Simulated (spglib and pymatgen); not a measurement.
KAgF3 in Pm-3m

```cif
data_AgF3K
_chemical_formula_sum 'K1 Ag1 F3'
_space_group_name_H-M_alt 'Pm-3m'
_space_group_IT_number 221
_space_group_name_Hall '-P 4 2 3'
_cell_length_a 4.31331
_cell_length_b 4.31331
_cell_length_c 4.31331
_cell_angle_alpha 90.000
_cell_angle_beta 90.000
_cell_angle_gamma 90.000
loop_
_atom_site_label
_atom_site_type_symbol
_atom_site_symmetry_multiplicity
_atom_site_Wyckoff_symbol
_atom_site_fract_x
_atom_site_fract_y
_atom_site_fract_z
_atom_site_occupancy
K1 K 1 b 0.50000 0.50000 0.50000 1
Ag1 Ag 1 a 0.00000 0.00000 0.00000 1
F1 F 3 d 0.00000 0.00000 0.50000 1
```

### Question
What layers does a cut along (111) meet, and what is the surface unit cell?

### Answer
Surface mesh 6.100 Å × 6.100 Å, angle 120.0°, area 32.22 Å². The stacking repeats (up to a lateral shift) every 2.490 Å. Layers (atoms within 0.1 Å grouped), per mesh:

| layer | height (Å) | atoms | gap to next (Å) |
|---|---|---|---|
| 1 | 0.00 | Ag | 1.25 |
| 2 | 1.25 | K F3 | 1.25 |

Structure: Materials Project mp-13819, relaxed with DFT. (spglib and pymatgen; tolerance 0.01 Å.)
